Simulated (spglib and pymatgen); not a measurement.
# LiAu3 in I4/mmm

Space group I4/mmm (No. 139); a = 3.969 Å, b = 3.969 Å, c = 8.348 Å, α = 90.00°, β = 90.00°, γ = 90.00°

```tsv
atom	site	symmetry	x	y	z
Li	2a	4/mmm	0.0000	0.0000	0.0000
Au	4d	-4m2	0.0000	0.5000	0.2500
Au	2b	4/mmm	0.0000	0.0000	0.5000
```

Question: How many optical modes are there at Γ, of which symmetry, and which show in IR and Raman spectra?

Answer: Point group 4/mmm, 4 atoms in the primitive cell, 12 modes. Γ = B1g + Eg + 3A2u + 3Eu. Acoustic: A2u + Eu. IR active: 2A2u + 2Eu. Raman active: B1g + Eg. Silent: none. (Labels as in phonopy's character tables, standard setting.)

Structure: Materials Project mp-975909, relaxed with DFT. By spglib and pymatgen, symprec 0.01 Å.
